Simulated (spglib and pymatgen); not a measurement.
Space group Fm-3m (No. 225); a = b = c = 5.210 Å, α = β = γ = 90.00°

```csv
atom,site,symmetry,x,y,z
Nd,4a,m-3m,0.0000,0.0000,0.0000
```

Task: What layers does a cut along (001) meet, and what is the surface unit cell?

Result: Surface mesh 3.684 Å × 3.684 Å, angle 90.0°, area 13.57 Å². The stacking repeats (up to a lateral shift) every 2.605 Å. Layers (atoms within 0.1 Å grouped), per mesh:

| layer | height (Å) | atoms | gap to next (Å) |
|---|---|---|---|
| 1 | 0.00 | Nd | 2.60 |

Coordinates from mp-159 of the Materials Project (computed, not measured). By spglib and pymatgen, symprec 0.01 Å.
